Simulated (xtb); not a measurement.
A run for xtb: GFN1-xTB on SiF+, 2S+1 = 1, a spin state set in the input, which need not be the lowest, a point of a bond scan (R = 1.503 Å). Charge +1.

```
$ xtb mol.xyz --gfn 1 --sp --chrg 1 --uhf 0
2

F      0.00000000     0.00000000     0.00000000
Si     0.00000000     0.00000000     1.50255500
```

**Question.** What total energy does the run end on?

**Answer.** -6.5395 hartree.
